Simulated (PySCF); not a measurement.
Gas-phase reaction: CH₃CF₃ + C₂HF₅ → 2 CH₂FCF₃

Computed with PySCF and rigid-rotor harmonic-oscillator thermochemistry at 1 bar. † marks an energy on the PBE0/def2-TZVP geometry and frequencies. MP2 and CCSD(T) freeze the core. All species are closed-shell singlets. MP2 isn't extrapolated to the basis-set limit. CCSD(T) isn't extrapolated to the basis-set limit.

CCSD(T)/def2-SVP† gives ΔH°(298 K) = 57 kJ.

### Question
What do ωB97M-V/def2-TZVP†, PBE/def2-TZVP†, MP2/def2-SVP† give?

### Answer
ωB97M-V/def2-TZVP†: 51 kJ; PBE/def2-TZVP†: 50 kJ; MP2/def2-SVP†: 61 kJ. For scale, ΔH°(298 K) is 57 kJ at this level, 51 kJ at ωB97M-V/def2-TZVP†, and runs from 22 to 61 kJ over the 19 levels computed.
